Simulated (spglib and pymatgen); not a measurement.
```yaml
crystal:
  lattice:
    - [9.25676, -1.75319, 0.00000]
    - [9.25676, 1.75319, 0.00000]
    - [-2.15978, 0.00000, 9.18576]
  atoms:
    - { symbol: Nb, position: [0.00000, 0.00000, 0.00000] }
    - { symbol: Nb, position: [0.64110, 0.64110, 0.99660] }
    - { symbol: Nb, position: [0.35890, 0.35890, 0.00340] }
    - { symbol: Nb, position: [0.71090, 0.71090, 0.36780] }
    - { symbol: Nb, position: [0.28910, 0.28910, 0.63220] }
    - { symbol: Pb, position: [0.50000, 0.50000, 0.50000] }
    - { symbol: Se, position: [0.43010, 0.43010, 0.80140] }
    - { symbol: Se, position: [0.56990, 0.56990, 0.19860] }
    - { symbol: Se, position: [0.91530, 0.91530, 0.19260] }
    - { symbol: Se, position: [0.08470, 0.08470, 0.80740] }
    - { symbol: Se, position: [0.85000, 0.85000, 0.49140] }
    - { symbol: Se, position: [0.15000, 0.15000, 0.50860] }
    - { symbol: Se, position: [0.76060, 0.76060, 0.83930] }
    - { symbol: Se, position: [0.23940, 0.23940, 0.16070] }
```

Q: Compute the reciprocal basis b1, b2, b3 (a_i·b_j = 2π δ_ij).

A: rows in 1/Å:
```
 0.3394  -1.7919   0.0798
 0.3394   1.7919   0.0798
 0.0000   0.0000   0.6840
```

Zone volume 0.8320 Å⁻³.

Q: Reduce the Γ-centred 14×14×6 Monkhorst–Pack mesh by symmetry and time reversal: how many points are left?

A: 324 of 1176.

Coordinates from mp-1104699 of the Materials Project (computed, not measured). Worked out with spglib and pymatgen to 0.01 Å.
